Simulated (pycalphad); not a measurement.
Phase fractions of Mg-1.59Li-2.44Al (at.%)

CALPHAD calculation (pycalphad, COST 507 light-alloy database (1999)), 1 atm. The data set is of 1999 and partly superseded. Phase fractions are per mole of atoms. Kinetics are ignored, which matters at the lower temperatures.

```
T (°C)  liquid    hcp   ALLI  ALMG_GAMMA
------  ------  -----  -----  ----------
637      1.000      -      -           -
597      0.008  0.992      -           -
257          -  1.000      -           -
217          -  0.990  0.010           -
177          -  0.979  0.021           -
137          -  0.972  0.028           -
97           -  0.969  0.031           -
```

Database names, with the compositions (at.%) that they take in these runs: ALLI: Al 50 Li 49 Mg 0; ALMG_GAMMA: Mg 59 Al 41.
